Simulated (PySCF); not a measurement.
Gas-phase reaction: 4 BF2OH = 2 BHF2 + 2 BOF + 2 F + H2O2

Computed with PySCF and rigid-rotor harmonic-oscillator thermochemistry at 1 bar. † marks an energy on the PBE0/def2-TZVP geometry and frequencies; other levels use their own. MP2 and CCSD(T) freeze the core. Open shells (unrestricted): F (multiplicity 2); the rest are closed-shell singlets. Spin-orbit splitting is ignored; it lowers the true energy and changes the entropy of F. B3LYP is the form with VWN-RPA correlation. BF2OH: computed as isolated molecules; such fragments, hydroxides, amides, oligomers or adducts are transient or little studied in the gas. MP2 isn't extrapolated to the basis-set limit. CCSD(T) isn't extrapolated to the basis-set limit.

```csv
level,"ΔH°(298 K), kJ"
B3LYP/def2-TZVP†,1709
CCSD(T)/def2-TZVPP†,[?]
M06-2X/def2-TZVP†,1803
MP2/def2-SVP†,1788
MP2/def2-TZVPP†,1810
PBE/def2-SVP,[?]
PBE/def2-TZVP†,1734
PBE0/def2-QZVP†,1758
LDA/def2-TZVP†,1993
ωB97M-V/def2-TZVP†,[?]
ωB97X-V/def2-TZVP†,[?]
```

### Question
Some entries are withheld; supply them.

### Answer

- CCSD(T)/def2-TZVPP†, ΔH°(298 K), kJ: 1748
- PBE/def2-SVP, ΔH°(298 K), kJ: 1794
- ωB97M-V/def2-TZVP†, ΔH°(298 K), kJ: 1762
- ωB97X-V/def2-TZVP†, ΔH°(298 K), kJ: 1752
